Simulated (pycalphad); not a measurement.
Source of the numbers: pycalphad with the COST 507 light-alloy database (1999); pressure 1 atm. The database dates from 1999; later assessments differ in places, in temperatures and in the compounds included. Amounts are mole fractions of atoms.

**Question.** Give the equilibrium state of Mg-0.47Cu-0.07Zn (at.%) at 500 K.

**Answer.** hcp, fraction 0.986, with <0.01 Cu, 0.07 Zn at.%; CUMG2, fraction 0.014, with 33.3 Cu, no Zn at.%.

**Question.** Give the equilibrium state of Mg-0.47Cu-0.07Zn (at.%) at 775 K.

**Answer.** hcp, fraction 0.970, with 0.05 Cu, 0.05 Zn at.%; liquid, fraction 0.030, with 14.4 Cu, 0.83 Zn at.%.

Database names, with the compositions (at.%) that they take in these runs: CUMG2: Mg 67 Cu 33. An entry "none" or "no" means that the model of the phase leaves that element out.
